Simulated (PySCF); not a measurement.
Gas-phase reaction: GeH3 + SiH3 = H3SiGeH3

Energies from PySCF, thermal terms from the rigid-rotor harmonic-oscillator model, ideal gas at 1 bar. † marks an energy on the PBE0/def2-TZVP geometry and frequencies; other levels use their own. MP2 freezes the core. 6-31G* has spherical d functions here. Open shells (unrestricted): GeH3 (multiplicity 2), SiH3 (multiplicity 2); the rest are closed-shell singlets. B3LYP is the form with VWN-RPA correlation. Ge: all electrons, no relativistic terms. GeH3: computed as isolated molecules; such fragments, hydroxides, amides, oligomers or adducts are transient or little studied in the gas. MP2 isn't extrapolated to the basis-set limit.

B3LYP/6-31G* gives ΔH°(298 K) = -286 kJ.

Question: What do r2SCAN/def2-TZVP†, MP2/def2-TZVPP†, HF/6-31G* give?

Answer: r2SCAN/def2-TZVP†: -288 kJ; MP2/def2-TZVPP†: -305 kJ; HF/6-31G*: -220 kJ. For scale, ΔH°(298 K) is -286 kJ at this level, -307 kJ at ωB97M-V/def2-TZVP†, and runs from -341 to -214 kJ over the 20 levels computed († marks an energy on the PBE0/def2-TZVP geometry).
